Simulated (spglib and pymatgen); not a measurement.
Space group P4/mbm (No. 127); a = b = 7.350 Å, c = 3.711 Å, α = β = γ = 90.00°

| atom | site | symmetry | x | y | z |
|---|---|---|---|---|---|
| Tb | 4h | m.2m | 0.1731 | 0.3269 | 0.5000 |
| Mg | 2a | 4/m.. | 0.0000 | 0.0000 | 0.0000 |
| Ni | 4g | m.2m | 0.3826 | 0.1174 | 0.0000 |

Expand the sites to the full conventional cell.

10 atoms, in fractional coordinates:

| atom | x | y | z |
|---|---|---|---|
| Tb | 0.1731 | 0.3269 | 0.5000 |
| Tb | 0.3269 | 0.8269 | 0.5000 |
| Tb | 0.6731 | 0.1731 | 0.5000 |
| Tb | 0.8269 | 0.6731 | 0.5000 |
| Mg | 0.0000 | 0.0000 | 0.0000 |
| Mg | 0.5000 | 0.5000 | 0.0000 |
| Ni | 0.1174 | 0.6174 | 0.0000 |
| Ni | 0.3826 | 0.1174 | 0.0000 |
| Ni | 0.6174 | 0.8826 | 0.0000 |
| Ni | 0.8826 | 0.3826 | 0.0000 |

Structure: Materials Project mp-1206554, relaxed with DFT. (spglib and pymatgen; tolerance 0.01 Å.)
